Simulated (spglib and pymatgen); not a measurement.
```
CeTlCd
1.0
    5.08937     0.00000     0.00000
   -2.54469     4.40752     0.00000
    0.00000     0.00000     7.02579
Ce Tl Cd
2 2 2
Direct
  0.00000   0.00000   0.50000
  0.00000   0.00000   0.00000
  0.66667   0.33333   0.75000
  0.33333   0.66667   0.25000
  0.66667   0.33333   0.25000
  0.33333   0.66667   0.75000
```

Question: Give the reciprocal lattice vectors (with 2π) and the volume of the Brillouin zone.

Answer: rows in 1/Å:
```
1.2346  0.7128  0.0000
0.0000  1.4256  0.0000
0.0000  0.0000  0.8943
```

Zone volume 1.574 Å⁻³.

Question: Reduce the Γ-centred 5×5×3 Monkhorst–Pack mesh by symmetry and time reversal: how many points are left?

Answer: 10 of 75.

Question: Give a standard band path and its points in this reciprocal basis.

Answer: Several could match; the one computed here: the path of Hinuma et al. (seekpath, lattice type hP2): Γ–M, M–K, K–Γ, Γ–A, A–L, L–H, H–A, L–M, H–K.

| point | k1 | k2 | k3 |
|---|---|---|---|
| Γ | 0.0000 | 0.0000 | 0.0000 |
| M | 0.5000 | 0.0000 | 0.0000 |
| K | 0.3333 | 0.3333 | 0.0000 |
| A | 0.0000 | 0.0000 | 0.5000 |
| L | 0.5000 | 0.0000 | 0.5000 |
| H | 0.3333 | 0.3333 | 0.5000 |

The structure is the DFT-relaxed one (GGA, GGA+U or r2SCAN) of Materials Project entry mp-1018668. Worked out with spglib and pymatgen to 0.01 Å.
